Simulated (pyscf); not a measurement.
methane (CH₄) + H₃C–Ga(CH₃)–NH₂ → trimethylgallium (H₃C–Ga(CH₃)–CH₃) + ammonia (NH₃) (four-centre exchange; singlet surface; C–H, Ga–N broken, C–Ga, H–N formed). PySCF, gas phase, ωB97X-D3(BJ)/def2-SVP geometries. Energies in eV from the separated reactants.

```tsv
level	barrier	reaction energy
ωB97X-D3(BJ)/def2-TZVP	1.41	+0.72
PBE/def2-TZVP	1.32	+0.71
r²SCAN/def2-TZVP	1.31	+0.76
M06-2X/def2-TZVP	1.40	+0.81
ωB97M-D3(BJ)/def2-TZVP	1.46	+0.71
HF/def2-TZVP	2.21	+0.81
```

The functionals in the table span 0.15 eV in this barrier, from r²SCAN to ωB97M-D3(BJ)/def2-TZVP. On the product side the descent ends in an adduct with a Ga–N contact (not fully relaxed), 0.89 eV under the separated species and 1.59 eV under the saddle at ωB97X-D3(BJ)/def2-TZVP. What is counted as broken (Ga–N) persists as a longer contact in the product adduct; parting that adduct is a step of its own. One saddle was located; it need not be the lowest between these sides. Elements up to Kr have no core potential and no relativistic terms here.
